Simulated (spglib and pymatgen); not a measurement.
**Er3Ga5 in Pnma**

Space group Pnma (No. 62); a = 11.2906 Å, b = 9.5235 Å, c = 6.0381 Å, α = β = γ = 90.00°

```csv
atom,site,symmetry,x,y,z
Er,4c,.m.,0.0767,0.2500,0.1510
Er,8d,1,0.3516,0.0107,0.1107
Ga,8d,1,0.0900,0.5534,0.1271
Ga,4c,.m.,0.2477,0.7500,0.3227
Ga,4c,.m.,0.0053,0.2500,0.6269
Ga,4c,.m.,0.3015,0.2500,0.4009
```

Decompose the zone-centre vibrations into irreducible representations and say which are IR or Raman active.

Point group mmm, 32 atoms in the primitive cell, 96 modes. Γ = 14Ag + 10B1g + 14B2g + 10B3g + 10Au + 14B1u + 10B2u + 14B3u. Acoustic: B1u + B2u + B3u. IR active: 13B1u + 9B2u + 13B3u. Raman active: 14Ag + 10B1g + 14B2g + 10B3g. Silent: 10Au. (Labels as in phonopy's character tables, standard setting.)

The structure is the DFT-relaxed one (GGA, GGA+U or r2SCAN) of Materials Project entry mp-1197972. By spglib and pymatgen, symprec 0.01 Å.
